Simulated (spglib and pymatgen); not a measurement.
Space group Pnma (No. 62); a = 5.8191 Å, b = 8.0492 Å, c = 5.6221 Å, α = β = γ = 90.00°

```json
[
 {"atom": "Ce", "site": "4c", "symmetry": ".m.", "x": "0.0547", "y": "0.2500", "z": "0.9870"},
 {"atom": "Sc", "site": "4b", "symmetry": "-1", "x": "0.0000", "y": "0.0000", "z": "0.5000"},
 {"atom": "O", "site": "4c", "symmetry": ".m.", "x": "0.4607", "y": "0.2500", "z": "0.1071"},
 {"atom": "O", "site": "8d", "symmetry": "1", "x": "0.1995", "y": "0.5558", "z": "0.1981"}
]
```

All Sc atoms are moved by 0.15 Å along [100], the rest is kept.

Question: Give the symmetry of the changed crystal and its independent sites.

Answer: Orthorhombic, point group mm2 (order 4, from 8), Pearson symbol oP20. Geometry alone; nothing is said of energy. Sites in one of the equivalent settings:

Space group Pmc2₁ (No. 26); a = 8.049 Å, b = 5.622 Å, c = 5.819 Å, α = 90.00°, β = 90.00°, γ = 90.00°

| atom | site | symmetry | x | y | z |
|---|---|---|---|---|---|
| Ce | 2a | m.. | 0.0000 | 0.7370 | 0.0547 |
| Ce | 2b | m.. | 0.5000 | 0.2370 | 0.4453 |
| Sc | 4c | 1 | 0.2500 | 0.2500 | 0.0258 |
| O | 2b | m.. | 0.5000 | 0.3571 | 0.0393 |
| O | 2a | m.. | 0.0000 | 0.1429 | 0.9607 |
| O | 4c | 1 | 0.3058 | 0.0519 | 0.6995 |
| O | 4c | 1 | 0.1942 | 0.4481 | 0.3005 |

Structure: Materials Project mp-777413, relaxed with DFT. By spglib and pymatgen, symprec 0.01 Å.
